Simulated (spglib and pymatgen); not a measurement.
A powder of DyAs is cubic.

Simulated powder pattern, Cu Kα1, λ = 1.54056 Å (kinematic, ideal powder, no thermal factors, no anomalous dispersion; the 18 strongest lines at most, above 1 %, up to 2θ = 90°):

```
2θ (°)  I/Imax (%)
------  ----------
26.57           23
30.77          100
44.07           75
52.20           12
54.71           26
64.10           12
70.65          4.8
72.78           34
81.07           25
87.15          3.9
```

Index the lines and give the lattice centring and cell parameters.

With 1/d² = (h² + k² + l²)/a², the values of sin²θ stand in the ratios 3 : 4 : 8 : 11 : 12 : 16 : 19 : 20 : 24 : 27. Centring F, a = b = c = 5.8065 Å, α = β = γ = 90.00°. Lines: 26.57° (111), 30.77° (200), 44.07° (220), 52.20° (311), 54.71° (222), 64.10° (400), 70.65° (331), 72.78° (420), 81.07° (422), 87.15° (511)+(333). The structure behind the pattern has space group Fm-3m (No. 225); the lines alone need not fix it.

The structure is the DFT-relaxed one (GGA, GGA+U or r2SCAN) of Materials Project entry mp-2627. By spglib and pymatgen, symprec 0.01 Å.
